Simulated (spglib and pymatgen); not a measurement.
## K$_{2}$NaFeO$_{3}$ in Cmme

Space group Cmme (No. 67); a = 6.3467 Å, b = 11.1275 Å, c = 6.7466 Å, α = β = γ = 90.00°

```
atom  site  symmetry       x       y       z
----  ----  --------  ------  ------  ------
K       4g       mm2  0.0000  0.2500  0.3420
K       4a       222  0.2500  0.0000  0.0000
Na      4b       222  0.2500  0.5000  0.5000
Fe      4g       mm2  0.0000  0.7500  0.1658
O       4e     .2/m.  0.2500  0.2500  0.0000
O       8m       m..  0.0000  0.1068  0.6856
```

### Question
What layers does a cut along (110) meet, and what is the surface unit cell?

### Answer
Surface mesh 6.405 Å × 6.747 Å, angle 90.0°, area 43.21 Å². The stacking repeats (up to a lateral shift) every 5.513 Å. Layers (atoms within 0.1 Å grouped), per mesh:

```
layer  height (Å)     atoms  formal charge  gap to next (Å)
-----  ----------  --------  -------------  ---------------
1            0.00  Fe K2 Na             +6             0.79
2            0.79         O             -2             0.59
3            1.38         O             -2             0.59
4            1.97         O             -2             0.79
5            2.76  Fe K2 Na             +6             0.79
6            3.55         O             -2             0.59
7            4.13         O             -2             0.59
8            4.72         O             -2             0.79
```

With formal charges K +1, Na +1, Fe +3, O -2: every repeat unit of whole layers carries a dipole, Tasker type III (polar); the ideal cut needs charge compensation.

The structure is the DFT-relaxed one (GGA, GGA+U or r2SCAN) of Materials Project entry mp-560924. Worked out with spglib and pymatgen to 0.01 Å.
